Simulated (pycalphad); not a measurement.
Phase fractions of Al-69.77W (wt.%)

All values are pycalphad results on the COST 507 light-alloy database (1999) (1 atm), not direct measurements. The database dates from 1999; later assessments differ in places, in temperatures and in the compounds included. Phase fractions are per mole of atoms. Kinetics are ignored, which matters at the lower temperatures.

```json
[
 {"T (K)": "2075", "liquid": "1.000", "bcc": "-", "AL2W": "-", "AL7W3": "-", "AL77W23": "-", "AL4W": "-"},
 {"T (K)": "1925", "liquid": "0.883", "bcc": "-", "AL2W": "0.117", "AL7W3": "-", "AL77W23": "-", "AL4W": "-"},
 {"T (K)": "1775", "liquid": "0.620", "bcc": "-", "AL2W": "0.380", "AL7W3": "-", "AL77W23": "-", "AL4W": "-"},
 {"T (K)": "1625", "liquid": "-", "bcc": "-", "AL2W": "-", "AL7W3": "(withheld)", "AL77W23": "(withheld)", "AL4W": "-"},
 {"T (K)": "1475", "liquid": "-", "bcc": "0.081", "AL2W": "-", "AL7W3": "-", "AL77W23": "-", "AL4W": "0.919"},
 {"T (K)": "1325", "liquid": "-", "bcc": "(withheld)", "AL2W": "-", "AL7W3": "-", "AL77W23": "-", "AL4W": "(withheld)"},
 {"T (K)": "1175", "liquid": "-", "bcc": "0.076", "AL2W": "-", "AL7W3": "-", "AL77W23": "-", "AL4W": "0.924"},
 {"T (K)": "1025", "liquid": "-", "bcc": "0.074", "AL2W": "-", "AL7W3": "-", "AL77W23": "-", "AL4W": "0.926"},
 {"T (K)": "875", "liquid": "-", "bcc": "0.072", "AL2W": "-", "AL7W3": "-", "AL77W23": "-", "AL4W": "0.928"},
 {"T (K)": "725", "liquid": "-", "bcc": "0.070", "AL2W": "-", "AL7W3": "-", "AL77W23": "-", "AL4W": "0.930"},
 {"T (K)": "575", "liquid": "-", "bcc": "0.069", "AL2W": "-", "AL7W3": "-", "AL77W23": "-", "AL4W": "0.931"}
]
```

Problem. Some entries are withheld; supply them.

Solution. 
- 1625, AL7W3: 0.329
- 1625, AL77W23: 0.671
- 1325, bcc: 0.078
- 1325, AL4W: 0.922

Database names, with the compositions (at.%) that they take in these runs: AL2W: Al 67 W 33; AL7W3: Al 70 W 30; AL77W23: Al 77 W 23; AL4W: Al 80 W 20.
